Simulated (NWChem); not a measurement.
```csv
,SMILES,formula,geometry optimised at
A,C/C(F)=C\Cl,C3H4ClF,B3LYP/6-31G* (spherical d)
B,[OH2]->[Ag][I],AgH2OI,PBE0/def2-SVP
C,OB(O)C[SiH2]F,CH6BFO2Si,B3LYP/6-31G* (spherical d)
D,[F][Sc]([F])[Cl],ScClF2,PBE0/def2-SVP
```

Q: Rank by lowest singlet excitation energy, lowest first, as NWChem gives it at B3LYP/def2-SVP, TDA; def2 core potentials past Kr. Flexible species stand in one conformer each, which need not be the lowest.

A: B (3.27 eV), D (4.46 eV), A (6.48 eV), C (7.65 eV)
